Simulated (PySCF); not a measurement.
Gas-phase reaction: 4 GeH3 + 3 GeHF3 → 2 GeF2 + 5 GeH3F

Computed with PySCF and rigid-rotor harmonic-oscillator thermochemistry at 1 bar. † marks an energy on the PBE0/def2-TZVP geometry and frequencies; other levels use their own. MP2 freezes the core. 6-31G* has spherical d functions here. Open shells (unrestricted): GeH3 (multiplicity 2); the rest are closed-shell singlets. Ge: all electrons, no relativistic terms. GeH3, GeHF3: computed as isolated molecules; such fragments, hydroxides, amides, oligomers or adducts are transient or little studied in the gas. MP2 isn't extrapolated to the basis-set limit.

PBE0/def2-TZVP gives ΔH°(298 K) = -381 kJ.

**Question.** What do MP2/def2-TZVPP†, HF/6-31G*, PBE0/def2-SVP† give?

**Answer.** MP2/def2-TZVPP†: -364 kJ; HF/6-31G*: -238 kJ; PBE0/def2-SVP†: -370 kJ. For scale, ΔH°(298 K) is -381 kJ at this level, -422 kJ at ωB97M-V/def2-TZVP†, and runs from -930 to -238 kJ over the 20 levels computed († marks an energy on the PBE0/def2-TZVP geometry).
